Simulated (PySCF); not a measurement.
Gas-phase reaction: 2 B(OCH₃)₃ + 2 OH = B₂O₂ + 4 CH₂OH + 2 CH₃OH

Energies from PySCF, thermal terms from the rigid-rotor harmonic-oscillator model, ideal gas at 1 bar. † marks an energy on the PBE0/def2-TZVP geometry and frequencies; other levels use their own. MP2 freezes the core. 6-31G* has spherical d functions here. Open shells (unrestricted): OH (multiplicity 2, electronic degeneracy 4), CH₂OH (multiplicity 2); the rest are closed-shell singlets. Spin-orbit splitting is ignored; it lowers the true energy and changes the entropy of OH. B3LYP is the form with VWN-RPA correlation. No R ln 2 is added for the mirror-image form of CH₂OH. MP2 isn't extrapolated to the basis-set limit; its ΔH°(298 K) is 826.8 kJ in def2-SVP and 788.2 kJ in def2-TZVPP. The harmonic model lacks anharmonicity and excited electronic states, which grow with temperature; levels with a mode under 35 cm⁻¹ are left out. Internal rotation in B(OCH₃)₃, CH₂OH, CH₃OH is treated as a harmonic vibration of one conformer, which makes the entropy rough.

```csv
level,"ΔE electronic, kJ","ΔH°(298 K), kJ","ΔS°(298 K), J/K","ΔG°(1000 K), kJ"
B3LYP/def2-TZVP†,783,746,522,227
HF/6-31G*,991,950,540,413
HF/def2-TZVP†,897,860,522,341
M06-2X/def2-TZVP†,913,876,522,357
MP2/def2-SVP†,863,827,522,307
PBE/def2-TZVP†,745,709,522,189
PBE0/def2-TZVP,828,791,522,272
r2SCAN/def2-TZVP†,819,783,522,263
LDA/def2-TZVP†,878,842,522,322
ωB97X-V/def2-TZVP†,874,837,522,318
```
ΔH° is lowest at PBE/def2-TZVP† and highest at HF/6-31G*. No reference value is set beside these.
